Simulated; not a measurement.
A self-consistent single point of ZnBr2 (R-3m, 3 atoms in the cell) with the unnamed code.

Method of the run: HSE06, default PAW files made with PBE (plane waves; the unnamed code).

```
CELL_PARAMETERS angstrom
      1.93438     1.11682     7.46821
     -1.93438     1.11682     7.46821
      0.00000    -2.23363     7.46821
ATOMIC_POSITIONS crystal
  Zn 0.00000 0.00000 0.00000
  Br 0.26632 0.26632 0.26632
  Br 0.73368 0.73368 0.73368
```

Reference input (self-consistent single point, DFT, HSE06, plane waves, default PAW files made with PBE): basis.ecutwfc = 420 eV; kpoints.mp_grid.grid = 4 4 4; hamiltonian.xc = hse06; hamiltonian.pseudopotentials = {kind: paw} (the program's default PAW files); scf.occupations.method = gaussian; scf.occupations.width = 0.05 eV. This run's input differs from it in these lines:

Input for the unnamed code:
```diff
@@ -12,3 +12,3 @@
 kpoints:
-  mp_grid: { grid: [4, 4, 4] }
+  mp_grid: { grid: [6, 6, 6] }
 hamiltonian:
```

Output (repeated stretches shortened):

```
   [... inner SCF lines left out ...]
SCF 1 stopped early in 2 iterations: F = -8887.826487 eV  dr2 = 5.63e-4
Functional: x = pbe(κ = 0.804, μ = 0.2195149727645171) + 0.25 (exact − pbe) at short range (hse, ω = 0.20786987370883472 Å⁻¹), c = pbe(β = 0.06672455060314922); HSE06 as pw.x's `hse` composes it (authors' and Libxc's form: `xc: wpbeh`)
Exchange kernel: α = 0.2500, screened, ω = 0.2079 Å⁻¹, Wigner–Seitz truncation, v(0) = 1046.6863 eV·Å³, q-mesh 6×6×6, nearest image of the exchange supercell L = 23.21 Å, pair-density grid 24×24×50, without the augmentation charges, whose exchange [...]
SCF 2 stopped early in 6 iterations: F = -8891.754150 eV  dr2 = 4.86e-6
hybrid outer 1: dexx = +1.630e-2 eV, tail = 6.26e-5 eV
Exchange kernel: α = 0.2500, screened, ω = 0.2079 Å⁻¹, Wigner–Seitz truncation, v(0) = 1046.6863 eV·Å³, q-mesh 6×6×6, nearest image of the exchange supercell L = 23.21 Å, pair-density grid 24×24×50, without the augmentation charges, whose exchange [...]
SCF 3 converged in 6 iterations: F = -8891.753864 eV  dr2 = 4.37e-10
hybrid outer 2: dexx = +1.246e-6 eV, tail = 2.80e-8 eV, Δε = 6.65e-3 eV (about 1.55e-4 eV left of the loop's levels), ΔF = 3.91e-3 eV/Å (tail 7.79e-4)
hybrid SCF converged: 2 outer / 12 inner (+2 warm-up), last move |dexx| = 1.25e-6 eV, tail = 2.80e-8 eV
Stability not checked (fock_operator)
Free energy (F): -8891.753864 eV
Frozen-core exchange: fock
Internal energy: -8891.753864 eV  (E = F + TS)
E sigma→0 (E₀):  -8891.753864 eV
Fermi energy:    2.501371 eV
--- Forces (eV/Å), atoms counted from 1 ---
  atom   1  Zn    -0.00000000     0.00000000    -0.00000000
  atom   2  Br     0.00000000    -0.00000000     0.41891612
  atom   3  Br    -0.00000000     0.00000000    -0.41891612
--- Stress (GPa, compression-positive) ---
       -2.601029       0.000000       0.000000
        0.000000      -2.601029       0.000000
        0.000000       0.000000      -2.131408
  P = ⅓ Tr σ = -2.4445 GPa (-24.445 kbar)
  The stress holds the Pulay correction. Without it, at fixed plane waves, as pw.x and ABINIT print it: P = -2.5258 GPa
```

The run converged, with 14 iterations in all over 3 SCF loops. Against the reference run the free energy drops by 4.9 meV/atom, the pressure hardly changes (-2.36 to -2.44 GPa), the largest force hardly changes (0.421 to 0.419 eV/Å) and the gap on the mesh goes from 4.391 to 4.344 eV.

The starting cell comes from a database of computed structures (which also holds hypothetical and non-ambient phases and stackings), without a prior relaxation at this level. Its lattice was rescaled by a random factor within 2.5 % of one. The unnamed code's pressure includes its estimate of the finite-basis (Pulay) stress.

Cost on one core of a shared machine: roughly 6 min.
